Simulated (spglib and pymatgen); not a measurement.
## Ca₂Zn₃Ga: a form to analyse

An unreduced description of a crystal follows.

```
Ca2Zn3Ga
1.0
   -4.17412     1.06477     3.82199
    6.62645     4.09981    -3.52866
   -9.99249    -4.54854    -4.28534
Ca Ga Zn
4 2 6
Direct
  0.10597   0.19173   0.90343
  0.67752   0.10318   0.65209
  0.60597   0.19173   0.40343
  0.17752   0.10318   0.15209
  0.94093   0.81154   0.49877
  0.44093   0.81154   0.99877
  0.34418   0.48570   0.55371
  0.84418   0.48570   0.05371
  0.03502   0.48223   0.25148
  0.53502   0.48223   0.75148
  0.25204   0.81213   0.80870
  0.75204   0.81213   0.30870
```

Question: What is the symmetry of this crystal? Give space group, standard cell and sites.

Answer: Monoclinic, point group m, Pearson symbol mS12; the primitive cell holds 6 atoms. Sites, in one of the equivalent choices of origin:

Space group Cm (No. 8); a = 10.544 Å, b = 4.462 Å, c = 7.298 Å, α = γ = 90.00°, β = 133.40°

```
atom  site  symmetry       x       y       z
----  ----  --------  ------  ------  ------
Ca      2a         m  0.0440  0.5000  0.7948
Ca      2a         m  0.4554  0.0000  0.2035
Zn      2a         m  0.3379  0.5000  0.3893
Zn      2a         m  0.3345  0.5000  0.7814
Zn      2a         m  0.1644  0.0000  0.2257
Ga      2a         m  0.1638  0.0000  0.6053
```

The structure is the DFT-relaxed one (GGA, GGA+U or r2SCAN) of Materials Project entry mp-1227661. By spglib and pymatgen, symprec 0.01 Å.
